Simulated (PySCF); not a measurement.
The group X on HS-X is varied. All species are isolated molecules in the gas phase. One relaxed conformer stands for each flexible species; it need not be the lowest. Strings in code marks are SMILES.

Calculation: PySCF with B3LYP-D3(BJ)/def2-TZVP. B3LYP has the VWN-RPA correlation part, as in Gaussian. Delta-SCF ions had no search for a lower state. Excitations are Tamm–Dancoff values on a coarser integration grid. The basis has no diffuse functions, so Rydberg states are missing or too high.

```csv
species,vertical ionisation energy (Delta-SCF) (eV),S1 oscillator strength,T1 excitation (TDA) (eV),HOMO–LUMO gap (eV),S1 excitation (TDA) (eV)
X = H (`S`),10.41,–,–,7.52,–
X = dimethylamino (`CN(C)S` (C–N–S–H torsion 67°)),8.98,0.002,4.72,6.77,5.42
X = formyl,10.46,0.000,4.10,6.47,4.66
X = methoxycarbonyl,10.22,0.000,5.44,7.46,6.01
X = ethynyl (`C(#C)S`),9.29,0.000,4.41,6.18,4.79
"X = hydroxymethyl (`OCS` (H–O–C–S torsion 52°, O–C–S–H torsion 65°))",9.68,0.005,5.15,7.00,5.64
X = selanyl (`S[SeH]` (H–S–Se–H torsion 90°)),9.58,0.004,3.37,5.20,4.05
X = trifluorosilyl (`F[Si](F)(F)S`),11.10,0.001,5.84,7.83,6.40
X = siloxy (`[SiH3]OS` (Si–O–S–H torsion 88°)),9.53,0.001,3.28,5.45,4.11
X = cyclopropyl,9.07,0.001,5.06,6.96,5.57
X = cyanomethyl (`N#CCS`),10.15,0.001,4.69,6.64,5.29
X = methylamino (`CNS` (C–N–S–H torsion 61°)),9.29,0.003,4.68,6.65,5.33
```
